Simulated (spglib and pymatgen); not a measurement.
Film: Tl2Ni3S2, R-3m, hexagonal axes (No. 166), a = b = 5.4962 Å, c = 13.8305 Å, α = β = 90.00°, γ = 120.00°.

Substrate: Si, Fd-3m, origin choice 1 (No. 227), a = b = c = 5.4437 Å, α = β = γ = 90.00°; face (001).

Q: How well do low-index faces of Tl2Ni3S2 match Si (001)? Give a small common cell within about 3 % in length and 1 % in angle.

A: This is not unique; one that fits is lattice matching after Zur and McGill, cells up to 250 Å², about 3 % in length and 1 % in angle, strain as put on the film; geometry alone, chemistry at the interface ignored.

```
film face  film meshes  substrate meshes  area (Å²)  side 1 (Å)  side 2 (Å)  angle (°)  strain 1 (%)  strain 2 (%)
---------  -----------  ----------------  ---------  ----------  ----------  ---------  ------------  ------------
(001)                5                 9      133.4        5.44       24.65       83.7          -1.0          +2.9
(100)                2                10      148.2        5.44       27.22       90.0          -1.0          -1.6
(110)             none                 –          –           –           –          –             –             –
(012)                1                 2       29.6        5.44        5.44       90.0          -1.0          -2.7
```

Si: The structure is the DFT-relaxed one (GGA, GGA+U or r2SCAN) of Materials Project entry mp-149.

The structure is the DFT-relaxed one (GGA, GGA+U or r2SCAN) of Materials Project entry mp-554212. Worked out with spglib and pymatgen to 0.01 Å.
